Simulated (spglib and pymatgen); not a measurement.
Space group C2/c (No. 15); a = 15.1622 Å, b = 6.4864 Å, c = 7.0744 Å, α = γ = 90.00°, β = 95.45°

| atom | site | symmetry | x | y | z |
|---|---|---|---|---|---|
| Li | 4d | -1 | 0.2500 | 0.2500 | 0.5000 |
| Yb | 8f | 1 | 0.1030 | 0.2278 | 0.0692 |
| Cl | 8f | 1 | 0.0906 | 0.3824 | 0.4235 |
| Cl | 4e | 2 | 0.0000 | 0.0643 | 0.7500 |
| Cl | 8f | 1 | 0.2813 | 0.4268 | 0.1823 |

List the strongest reflections for Cu Kα radiation (λ = 1.54184 Å).

Simulated powder pattern, Cu Kα, λ = 1.54184 Å (kinematic, ideal powder, no thermal factors, no anomalous dispersion; the 30 strongest lines at most, above 1 %, up to 2θ = 90°):

```
2θ (°)  I/Imax (%)       hkl
------  ----------  --------
11.73           15     (200)
19.87          100     (111)
23.58           25     (400)
24.88           62  (-3 1 1)
25.29           12     (002)
26.56           21     (311)
26.91           20  (-2 0 2)
27.50           19     (020)
33.08           10     (221)
35.69           15     (600)
36.22           17     (511)
36.52           24     (402)
36.53           30     (420)
37.71           18     (022)
38.85           23  (-2 2 2)
40.38          9.5     (222)
40.78           19  (-1 1 3)
41.89           22     (113)
42.12           18  (-6 0 2)
43.26          8.9  (-3 1 3)
44.40           14     (131)
45.01          9.6  (-7 1 1)
45.64          9.6     (620)
46.32          9.1     (422)
47.06           21  (-3 3 1)
47.37           12     (711)
48.05           11     (331)
48.89           13  (-5 1 3)
51.04          9.4  (-6 2 2)
53.57           14     (513)
```

Coordinates from mp-23421 of the Materials Project (computed, not measured). Worked out with spglib and pymatgen to 0.01 Å.
